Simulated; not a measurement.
A run for the program: U-PBE/cc-pV(T+d)Z on AlF, a point of a bond scan (R = 6.686 Å). Files ending in .json are basis or fitting sets from the Basis Set Exchange.

Input for the program:
```yaml
crystal:
  periodic: [false, false, false]
  atoms:
    - {symbol: Al, position_ang: [-0.00000000, -0.00000000, -0.68383978]}
    - {symbol: F, position_ang: [0.00000000, 0.00000000, 6.00259358]}
basis:
  gaussian:
    orbitals: cc-pV_T+d_Z.json
hamiltonian:
  xc: {name: PBE}
magnetization: {spin_polarized: true, initial_magnetization: 0}
```

Program output:

```
WARN dft: RAYON_NUM_THREADS=1 ignored (pool sized by the plan → 1); use --threads N
Functional definition: PBE
integrals: 0.01 GiB planned
432 factors; their error is unknown
mean field: 0.12 GiB planned
mean field evaluation 1: about -9297.1494 eV, gradient 4.0e1 eV
mean field evaluation 2: about -8916.6629 eV, gradient 1.2e2 eV
mean field evaluation 4: about -9296.5985 eV, gradient 4.2e1 eV
mean field evaluation 8: about -9304.1679 eV, gradient 8.9e-1 eV
mean field evaluation 16: about -9304.2190 eV, gradient 2.0e-4 eV
mean field evaluation 32: about -9304.2097 eV, gradient 3.3e0 eV
mean field evaluation 64: about -9304.2759 eV, gradient 1.5e0 eV
mean field evaluation 96: about -9304.5049 eV, gradient 3.3e-3 eV
mean field evaluation 128: about -9304.5203 eV, gradient 5.1e-3 eV
mean field evaluation 160: about -9303.1411 eV, gradient 4.1e0 eV
mean field evaluation 192: about -9303.3361 eV, gradient 1.5e0 eV
mean field evaluation 224: about -9304.5187 eV, gradient 1.8e-2 eV
mean field evaluation 256: about -9291.9779 eV, gradient 3.9e1 eV
mean field evaluation 288: about -9302.7938 eV, gradient 5.7e0 eV
mean field evaluation 320: about -9304.2648 eV, gradient 3.9e0 eV
mean field evaluation 352: about -9304.4591 eV, gradient 1.6e0 eV
mean field -9304.52027495 eV, -341.9348132742 hartree, gradient 3.4e-6 eV, S^2 0.602907; 17 other end points of the search recorded, 0 dependent functions left out
reference -9304.52030707 eV, -341.9348144545 hartree; 11, 11 occupied and 58, 58 virtual orbitals, 432 factors
Total energy: -9304.52030707 eV, -341.9348144545 hartree
```

The calculation finished and met its thresholds. Its determinant has ⟨S²⟩ = 0.60, a mixture of spin states.

Cost: about 8 core-seconds (a rough figure).
